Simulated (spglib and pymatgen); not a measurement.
Ho₇Rh₃: a form to analyse

Space group P6₃mc (No. 186); a = 9.703 Å, b = 9.703 Å, c = 6.137 Å, α = 90.00°, β = 90.00°, γ = 120.00°

| atom | site | symmetry | x | y | z |
|---|---|---|---|---|---|
| Ho | 2b | 3m. | 0.3333 | 0.6667 | 0.0394 |
| Ho | 6c | .m. | 0.1238 | 0.2475 | 0.2454 |
| Ho | 6c | .m. | 0.5413 | 0.0827 | 0.0555 |
| Rh | 6c | .m. | 0.3793 | 0.1896 | 0.3190 |

Which reflections appear in the electron diffraction pattern down [112]?

one of each Friedel pair, out to 0.64 1/Å (kinematic intensities, thin crystal, no double diffraction; above 0.5 % of the strongest):

```json
[
 {"hkl": "2 -2 0", "g (1/Å)": "0.238", "d (Å)": "4.202", "I (%)": "1.2"},
 {"hkl": "3 -1 -1", "g (1/Å)": "0.355", "d (Å)": "2.821", "I (%)": "100"},
 {"hkl": "1 -3 1", "g (1/Å)": "0.355", "d (Å)": "2.821", "I (%)": "100"},
 {"hkl": "3 -3 0", "g (1/Å)": "0.357", "d (Å)": "2.801", "I (%)": "76"},
 {"hkl": "4 -4 0", "g (1/Å)": "0.476", "d (Å)": "2.101", "I (%)": "18"},
 {"hkl": "2 2 -2", "g (1/Å)": "0.525", "d (Å)": "1.903", "I (%)": "1.3"},
 {"hkl": "3 1 -2", "g (1/Å)": "0.539", "d (Å)": "1.856", "I (%)": "1.8"},
 {"hkl": "1 3 -2", "g (1/Å)": "0.539", "d (Å)": "1.856", "I (%)": "1.8"},
 {"hkl": "5 -3 -1", "g (1/Å)": "0.544", "d (Å)": "1.839", "I (%)": "19"},
 {"hkl": "3 -5 1", "g (1/Å)": "0.544", "d (Å)": "1.839", "I (%)": "19"},
 {"hkl": "4 0 -2", "g (1/Å)": "0.577", "d (Å)": "1.734", "I (%)": "11"},
 {"hkl": "0 4 -2", "g (1/Å)": "0.577", "d (Å)": "1.734", "I (%)": "11"},
 {"hkl": "5 -5 0", "g (1/Å)": "0.595", "d (Å)": "1.681", "I (%)": "5.6"},
 {"hkl": "5 -1 -2", "g (1/Å)": "0.635", "d (Å)": "1.574", "I (%)": "7.3"},
 {"hkl": "1 -5 2", "g (1/Å)": "0.635", "d (Å)": "1.574", "I (%)": "7.3"}
]
```

Coordinates from mp-1106336 of the Materials Project (computed, not measured). By spglib and pymatgen, symprec 0.01 Å.
